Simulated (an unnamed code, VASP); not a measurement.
# AlSe: VASP beside the unnamed code, part 2 of 2

Aim: how closely do two programs agree when they are given the same cell, functional and k mesh? Of the first pair: The structure shown is the end of the unnamed-code relaxation below.

VASP 6.6.1 and the unnamed code.

So far. Step 4 (Side by side): The largest component of a force difference here is 8 meV/Å. A gap on the mesh is an upper bound, since the band edges may lie between its points. Where the cell holds vacuum, a pressure given here is an average over it and none of the material.

### Step 5. The unnamed code: relaxation, PBE with D3(BJ)

Level of this step: the unnamed code beside VASP: Kohn-Sham DFT, plane waves, PBE with D3(BJ) (unnamed code).

The two programs are compared at the cell with which this relaxation starts, whose forces are those of its first step. This pair takes another cell of the material, with 12 atoms against 8 for the pair before.

The structure compared here is the start of the unnamed-code relaxation; VASP solves that cell, so the two are compared at the walk's first step.

Input file input.yaml:

```yaml
crystal:
  lattice:
    - [3.78, 0.0, 0.0]
    - [-1.89, 3.2735760263, 0.0]
    - [0.0, 0.0, 69.0]
  atoms:
    - { symbol: Al, position: [0.3333333333, 0.6666666667, 0.4027536232] }
    - { symbol: Al, position: [0.3333333333, 0.6666666667, 0.3653623188] }
    - { symbol: Se, position: [0.6666666667, 0.3333333333, 0.4195652174] }
    - { symbol: Se, position: [0.6666666667, 0.3333333333, 0.3485507246] }
    - { symbol: Al, position: [0.6666666667, 0.3333333333, 0.5186956522] }
    - { symbol: Al, position: [0.6666666667, 0.3333333333, 0.4813043478] }
    - { symbol: Se, position: [0.3333333333, 0.6666666667, 0.5355072464] }
    - { symbol: Se, position: [0.3333333333, 0.6666666667, 0.4644927536] }
    - { symbol: Al, position: [0.3333333333, 0.6666666667, 0.6346376812] }
    - { symbol: Al, position: [0.3333333333, 0.6666666667, 0.5972463768] }
    - { symbol: Se, position: [0.6666666667, 0.3333333333, 0.6514492754] }
    - { symbol: Se, position: [0.6666666667, 0.3333333333, 0.5804347826] }
  periodic: [true, true, false]
kpoints:
  mp_grid: { grid: [6, 6, 1] }
hamiltonian:
  xc: pbe
  dispersion: d3bj
  pseudopotentials: { kind: paw, paw: { folder: soft_1 } }
scf:
  occupations: { method: fermi_dirac, width: 0.02 }
relax:
  f_tol: 0.01
  max_steps: 100
  cell: {}
output:
  write_density: true
  write_potential: true
  elf: true
  volumetric_format: npy
```

On the command line:

```bash
$ dft run input.yaml --threads 4 --pin off --max-ram 17510MiB --backend cpu --events-out ev --progress --plain --runs-dir out
```

Numbers of over 12 decimals in the logs are rounded to 6 here.

Output:

```text
[...]
Crystal: 12 atoms, lattice volume = 853.814 Å³
Basis set: ecut = 420 eV, 16731 PW (Γ), exchange–correlation on 54×54×960 points (8 copies of the dense FFT grid, shifted against one another)
Bands: 69, of which v1, the nominal top of the filled ones, is band 57 counted from 1 (56 counted from 0)
Symmetry: 12 space group operations
[...]
- { symbol: Al, position: [0.666667, 0.333333, 0.518563] }
    - { symbol: Al, position: [0.666667, 0.333333, 0.481437] }
    - { symbol: Se, position: [0.333333, 0.666667, 0.535527] }
    - { symbol: Se, position: [0.333333, 0.666667, 0.464473] }
    - { symbol: Al, position: [0.333333, 0.666667, 0.636839] }
    - { symbol: Al, position: [0.333333, 0.666667, 0.599692] }
    - { symbol: Se, position: [0.666667, 0.333333, 0.653842] }
    - { symbol: Se, position: [0.666667, 0.333333, 0.582722] }
[key lines of the parts left out:]
SCF converged after 7 iterations
Free energy (F): -36051.164243 eV
Fermi energy:    -4.753365 eV
P = ½ c Tr σ = 0.0014 N/m
```

Elapsed: 67 s, on 4 threads of Arm Neoverse V2, shared host; peak memory 1.5 GiB.

### Step 6. VASP: single point, PBE with D3(BJ), start cell, pair 2

The same cell, functional, mesh and smearing now go to VASP, with its own data sets.

Input file INCAR:

```
SYSTEM = AlSe
PREC = Accurate
ENCUT = 400
EDIFF = 1E-06
NELM = 120
ISMEAR = -1
SIGMA = 0.02
LREAL = .FALSE.
ALGO = Normal
GGA = PE
IVDW = 12
NBANDS = 39
LORBIT = 11
LWAVE = .FALSE.
LCHARG = .FALSE.
ISIF = 2
LDIPOL = .TRUE.
IDIPOL = 3
DIPOL = 0.5 0.5 0.5
LVHAR = .TRUE.
LASPH = .TRUE.
GGA_COMPAT = .FALSE.
EFERMI = MIDGAP
NELMDL = -8
KPAR = 2
```

Input file POSCAR:

```
AlSe
1.0
    3.7800000000      0.0000000000      0.0000000000
   -1.8900000000      3.2735760000      0.0000000000
    0.0000000000      0.0000000000     69.0000000000
Al Se
6 6
Direct
    0.3333333333      0.6666666667      0.4027536232
    0.3333333333      0.6666666667      0.3653623188
    0.6666666666      0.3333333334      0.5186956522
    0.6666666666      0.3333333334      0.4813043478
    0.3333333333      0.6666666667      0.6346376812
    0.3333333333      0.6666666667      0.5972463768
    0.6666666666      0.3333333334      0.4195652174
    0.6666666666      0.3333333334      0.3485507246
    0.3333333333      0.6666666667      0.5355072464
    0.3333333333      0.6666666667      0.4644927536
    0.6666666666      0.3333333334      0.6514492754
    0.6666666666      0.3333333334      0.5804347826
```

Input file KPOINTS:

```
Automatic mesh
0
Gamma
6 6 1
0 0 0
```

Potentials, in the order of the species: Al and Se (PBE family, release 64).

On the command line:

```bash
$ mpirun -np 2 vasp_std
```

Output:

```text
[banner, memory and clock lines left out]
running    2 mpi-ranks, on    1 nodes
[...]
LDA part: xc-table for (Slater+PW92), standard interpolation
 [... a notice as in an earlier step ...]

 POSCAR, INCAR and KPOINTS ok, starting setup
[...]
entering main loop
       N       E                     dE             d eps       ncg     rms          rms(c)
DAV:   1     0.341010623568E+03    0.34101E+03   -0.14549E+04   554   0.796E+02
DAV:   2     0.229681820894E+01   -0.33871E+03   -0.32328E+03   815   0.166E+02
DAV:   3    -0.505625335339E+02   -0.52859E+02   -0.52296E+02   663   0.698E+01
DAV:   4    -0.527494040406E+02   -0.21869E+01   -0.21785E+01   717   0.169E+01
[...]
DAV:  24    -0.519547410908E+02   -0.59362E-05   -0.63408E-08   412   0.593E-04    0.452E-04
DAV:  25    -0.519547464584E+02   -0.53676E-05   -0.87046E-08   425   0.590E-04    0.272E-04
DAV:  26    -0.519547470314E+02   -0.57302E-06   -0.44361E-09   389   0.224E-04
   1 F= -.55053718E+02 E0= -.55053718E+02  d E =-.260283E-14
```

Hardware: 2 MPI ranks of Intel Xeon Platinum 8488C (Sapphire Rapids), shared host.

From OUTCAR (step 6):

```text
 Edisp (eV)   -3.09897

  Total      -2.85042    -2.85042    -0.96838     0.00000    -0.00000    -0.00000
  in kB      -5.34880    -5.34880    -1.81715     0.00000    -0.00000    -0.00000
  external pressure =       -4.17 kB  Pullay stress =        0.00 kB

 POSITION                                       TOTAL-FORCE (eV/Angst)
 -----------------------------------------------------------------------------------
     -0.00000      2.18238     27.79000        -0.000000      0.000000     -0.040662
     -0.00000      2.18238     25.21000         0.000000     -0.000000      0.047905
      1.89000      1.09119     35.79000        -0.000000     -0.000000     -0.044734
      1.89000      1.09119     33.21000         0.000000     -0.000000      0.044734
     -0.00000      2.18238     43.79000         0.000000      0.000000     -0.047905
     -0.00000      2.18238     41.21000        -0.000000      0.000000      0.040662
      1.89000      1.09119     28.95000        -0.000000      0.000000     -0.137358
      1.89000      1.09119     24.05000        -0.000000     -0.000000      0.061302
     -0.00000      2.18238     36.95000        -0.000000     -0.000000     -0.141841
     -0.00000      2.18238     32.05000        -0.000000     -0.000000      0.141841
      1.89000      1.09119     44.95000         0.000000      0.000000     -0.061302
      1.89000      1.09119     40.05000         0.000000      0.000000      0.137358
 -----------------------------------------------------------------------------------
    total drift:                                0.000001     -0.000001     -0.000000

  FREE ENERGIE OF THE ION-ELECTRON SYSTEM (eV)
  ---------------------------------------------------
  free  energy   TOTEN  =       -55.0537179688 eV

  energy  without entropy=      -55.0537179688  energy(sigma->0) =      -55.05371797

[... 3 further parts left out ...]
[key lines of the parts left out:]
E-fermi :  -1.6429
```

### Step 7. Differences

What differs besides the data sets and the points named for the pairs above, as far as they apply: the data sets hold 114 valence electrons in the unnamed code (on its PAW soft_1 files) and 54 in VASP. Total energies have different zeros and are not compared.

Forces on 7 of the 12 atoms, those with the largest forces and the largest differences (eV/Å; atoms numbered as in POSCAR):

```
atom       unnamed x, y, z          VASP x, y, z
 Al2   0.000, 0.000, 0.042   0.000, 0.000, 0.048
 Se7  0.000, 0.000, -0.144  0.000, 0.000, -0.137
 Se8   0.000, 0.000, 0.068   0.000, 0.000, 0.061
 Se9  0.000, 0.000, -0.149  0.000, 0.000, -0.142
Se10   0.000, 0.000, 0.149   0.000, 0.000, 0.142
Se11  0.000, 0.000, -0.068  0.000, 0.000, -0.061
Se12   0.000, 0.000, 0.144   0.000, 0.000, 0.137
```

The forces differ by 3.7 meV/Å r.m.s., which is 7.1 % of the r.m.s. force of 0.052 eV/Å (both taken over all components). Where the cell holds vacuum, a pressure given here is an average over it and none of the material.

### Step 8. The unnamed code: relaxation, PBE with D3(BJ)

This run makes the geometry at which the two programs are then compared.

The structure compared here is the end of the unnamed-code relaxation.

This is the run of step 5 again, met here at its other cell.

### Step 9. VASP: single point, PBE with D3(BJ), relaxed cell, pair 3

The same cell, functional, mesh and smearing now go to VASP, with its own data sets.

INCAR is that of step 6.

Input file POSCAR:

```
AlSe
1.0
    3.7336092618      0.0000000000      0.0000000000
   -1.8668046309      3.2334004685      0.0000000000
    0.0000000000      0.0000000000     69.0000000000
Al Se
6 6
Direct
    0.3333333333      0.6666666667      0.4003084080
    0.3333333333      0.6666666667      0.3631610858
    0.6666666666      0.3333333334      0.5185634932
    0.6666666666      0.3333333334      0.4814365068
    0.3333333333      0.6666666667      0.6368389142
    0.3333333333      0.6666666667      0.5996915920
    0.6666666666      0.3333333334      0.4172777095
    0.6666666666      0.3333333334      0.3461583200
    0.3333333333      0.6666666667      0.5355267045
    0.3333333333      0.6666666667      0.4644732955
    0.6666666666      0.3333333334      0.6538416800
    0.6666666666      0.3333333334      0.5827222905
```

KPOINTS is that of step 6.

On the command line:

```bash
$ mpirun -np 2 vasp_std
```

Output:

```text
[... set-up lines as in an earlier step ...]
 entering main loop
       N       E                     dE             d eps       ncg     rms          rms(c)
DAV:   1     0.331838109822E+03    0.33184E+03   -0.14713E+04   578   0.795E+02
DAV:   2    -0.150869314566E+01   -0.33335E+03   -0.32053E+03   808   0.166E+02
DAV:   3    -0.508194795419E+02   -0.49311E+02   -0.48769E+02   678   0.679E+01
DAV:   4    -0.527821557147E+02   -0.19627E+01   -0.19568E+01   710   0.160E+01
[...]
DAV:  25    -0.519670704787E+02   -0.56222E-05   -0.58867E-08   405   0.564E-04    0.567E-04
DAV:  26    -0.519670720303E+02   -0.15517E-05   -0.20675E-08   384   0.352E-04    0.220E-04
DAV:  27    -0.519670723345E+02   -0.30411E-06   -0.21088E-09   308   0.172E-04
   1 F= -.55098351E+02 E0= -.55098351E+02  d E =-.735131E-16
```

Parts of OUTCAR (step 9):

```text
 Edisp (eV)   -3.13128

  Total       0.06070     0.06070     0.01851     0.00000     0.00000    -0.00000
  in kB       0.11675     0.11675     0.03560     0.00000     0.00000    -0.00000
  external pressure =        0.09 kB  Pullay stress =        0.00 kB

 POSITION                                       TOTAL-FORCE (eV/Angst)
 -----------------------------------------------------------------------------------
     -0.00000      2.15560     27.62128         0.000000      0.000000     -0.006727
     -0.00000      2.15560     25.05811         0.000000     -0.000000      0.006483
      1.86680      1.07780     35.78088         0.000000     -0.000000     -0.005853
      1.86680      1.07780     33.21912         0.000000     -0.000000      0.005853
     -0.00000      2.15560     43.94189         0.000000      0.000000     -0.006483
     -0.00000      2.15560     41.37872        -0.000000      0.000000      0.006727
      1.86680      1.07780     28.79216        -0.000000     -0.000000      0.007950
      1.86680      1.07780     23.88492        -0.000000      0.000000     -0.008318
     -0.00000      2.15560     36.95134         0.000000      0.000000      0.007891
     -0.00000      2.15560     32.04866         0.000000     -0.000000     -0.007891
      1.86680      1.07780     45.11508         0.000000     -0.000000      0.008318
      1.86680      1.07780     40.20784        -0.000000     -0.000000     -0.007950
 -----------------------------------------------------------------------------------
    total drift:                                0.000001     -0.000001     -0.000000

  FREE ENERGIE OF THE ION-ELECTRON SYSTEM (eV)
  ---------------------------------------------------
  free  energy   TOTEN  =       -55.0983507483 eV

  energy  without entropy=      -55.0983507483  energy(sigma->0) =      -55.09835075

[... 1 part as in an earlier step ...]

[... 2 further parts left out ...]
[key lines of the parts left out:]
E-fermi :  -1.6293
```

### Step 10. Side by side

What differs besides the data sets and the points named for the pairs above, as far as they apply: the data sets hold 114 valence electrons in the unnamed code (on its PAW soft_1 files) and 54 in VASP. Total energies have different zeros and are not compared.

The two programs side by side:

```
              quantity  unnamed  VASP  difference
gap on the k mesh (eV)   1.416  1.413      +0.003
```

The largest component of a force difference here is 8 meV/Å. A gap on the mesh is an upper bound, since the band edges may lie between its points. Where the cell holds vacuum, a pressure given here is an average over it and none of the material.

### Step 11. Outcome

```json
{
  "difference in gap on the k mesh (single point, PBE with D3(BJ), relaxed cell, pair 1)": "0.0030 eV",
  "r.m.s. force difference (single point, PBE with D3(BJ), start cell, pair 2)": "3.7 meV/Å",
  "difference in gap on the k mesh (single point, PBE with D3(BJ), relaxed cell, pair 3)": "0.0032 eV"
}
```

In words: The r.m.s. force difference is 3.7 meV/Å (single point, PBE with D3(BJ), start cell, pair 2), within the 12 meV/Å picked in this series as the mark of a large difference. The data sets hold unlike numbers of valence electrons (76 in the unnamed code and 36 in VASP and 114 in the unnamed code and 54 in VASP), so part of the differences may come from the potentials. 1 further pair of this series is not shown here. Such differences can come from data sets, numerical settings and the points named under the comparisons, not from the functional's error against experiment.

[Lines on the potential files, build, host, timing and source positions are cut from VASP's logs without a mark.]

[Logs are printed without paths, hosts, clocks, repeated set-up lines and the standing remarks that a program may print on its own settings, such as how far it seeks lower states.]

[Hosts, paths, dates, database ids (printed as entryN), source tags and the programs' standing remarks are cut or masked in the printed files.]

[VASP runs that did not converge can be left out without a line of their own.]
